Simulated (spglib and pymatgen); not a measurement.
```
PrSnIr
1.0
    7.47472     0.00000     0.00000
   -3.73736     6.47330     0.00000
    0.00000     0.00000     4.21344
Pr Sn Ir
3 3 3
Cartesian
  4.38736   0.00000   0.00000
  1.54368   2.67373   0.00000
 -2.19368   3.79957   0.00000
  1.85934   0.00000   2.10672
  2.80769   4.86306   2.10672
 -0.92967   1.61023   2.10672
  0.00000   4.31553   2.10672
  3.73736   2.15777   2.10672
  0.00000   0.00000   0.00000
```

Give the reciprocal lattice vectors (with 2π) and the volume of the Brillouin zone.

rows in 1/Å:
```
0.8406  0.4853  0.0000
0.0000  0.9706  0.0000
0.0000  0.0000  1.4912
```

Zone volume 1.217 Å⁻³.

Reduce the Γ-centred 4×4×6 Monkhorst–Pack mesh by symmetry and time reversal: how many points are left?

16 of 96.

Coordinates from mp-1205817 of the Materials Project (computed, not measured). By spglib and pymatgen, symprec 0.01 Å.
